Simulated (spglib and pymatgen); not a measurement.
Space group P-62m (No. 189); a = b = 7.515 Å, c = 4.668 Å, α = β = 90.00°, γ = 120.00°

| atom | site | symmetry | x | y | z |
|---|---|---|---|---|---|
| Y | 3f | m2m | 0.0000 | 0.5661 | 0.0000 |
| Mg | 3g | m2m | 0.7577 | 0.7577 | 0.5000 |
| In | 2d | -6.. | 0.3333 | 0.6667 | 0.5000 |
| In | 1a | -62m | 0.0000 | 0.0000 | 0.0000 |

Task: Decompose the zone-centre vibrations into irreducible representations and say which are IR or Raman active.

Result: Point group -6m2, 9 atoms in the primitive cell, 27 modes. Γ = 2A1' + 2A2' + 7E' + A1'' + 4A2'' + 2E''. Acoustic: E' + A2''. IR active: 6E' + 3A2''. Raman active: 2A1' + 6E' + 2E''. Silent: 2A2' + A1''. (Labels as in phonopy's character tables, standard setting.)

Task: State what symmetry allows for the dielectric, piezoelectric and elastic tensors.

Result: 
```
Property                                                                               Result
------------------------  -------------------------------------------------------------------
Point group                                                                              -6m2
Centre of inversion                                                                        no
Chiral (Sohncke) group                                                                     no
Spontaneous polarisation                                                            forbidden
Dielectric tensor                                       2 independent; non-zero ε11, ε22, ε33
Piezoelectric tensor                                    1 independent; non-zero d11, d12, d26
Elastic tensor            5 independent; non-zero C11, C12, C13, C22, C23, C33, C44, C55, C66
```

(Cartesian frame: a along x, b in the xy plane; Voigt indices.)

Coordinates from mp-21503 of the Materials Project (computed, not measured). Worked out with spglib and pymatgen to 0.01 Å.
